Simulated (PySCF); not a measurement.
H$_{2}$I$_{2}$Si, charge +1, doublet, at the geometry of the source list (a state made from the parent by changing its charge; the spin is typed, not shown lowest) (all electrons, no relativity). Base run: CAMB3LYP/3-21G (PySCF).

Geometry (Å):
```xyz
5

Si    -0.0039    -0.2658     0.0055
I      2.0155     1.1341     0.0051
I     -1.9811     1.1920    -0.0534
H     -0.0329    -1.0043     1.2514
H      0.0024    -1.0560    -1.2086
```
Charge +1, spin multiplicity 2.
Orbitals are unrestricted.
All else is at PySCF's defaults.
Base energy -14069.31259 Eh.

The base run was repeated with changes; each row names its change, and settings that it needs were set with it.

| change | ΔE vs base (mEh) | grid points | electrons on the grid | outcome |
|---|---|---|---|---|
| base | 0.000 | 82712 | 121.00000 | converged |
| grids.radi_method = gauss_chebyshev | 0.002 | 79640 | 121.00000 | converged |
| grids.atom_grid = (75, 302) | 0.003 | 69768 | 121.00002 | converged |
| small_rho_cutoff = 0 | 0.000 | 82712 | 121.00000 | converged |
| grids.radi_method = delley | 0.013 | 82568 | 121.00000 | converged |
| grids.atom_grid = (99, 590) | -0.007 | 153992 | 121.00000 | converged |
| grids.prune = dft.gen_grid.sg1_prune | - | - | - | input refused |
| grids.level = 2 | 0.024 | 50760 | 121.00002 | converged |
| grids.level = 0 | -11.117 | 8528 | 121.00083 | converged |
| grids.level = 5 | -0.004 | 184280 | 121.00000 | converged |
| grids.prune = off | 0.000 | 147384 | 121.00000 | converged |

Open shells are given as the SCF converged; they aren't shown to be the lowest states, and a large step between rows can be another state.

- grids.prune = dft.gen_grid.sg1_prune: ended with `IndexError: index 53 is out of bounds for axis 0 with size 19`
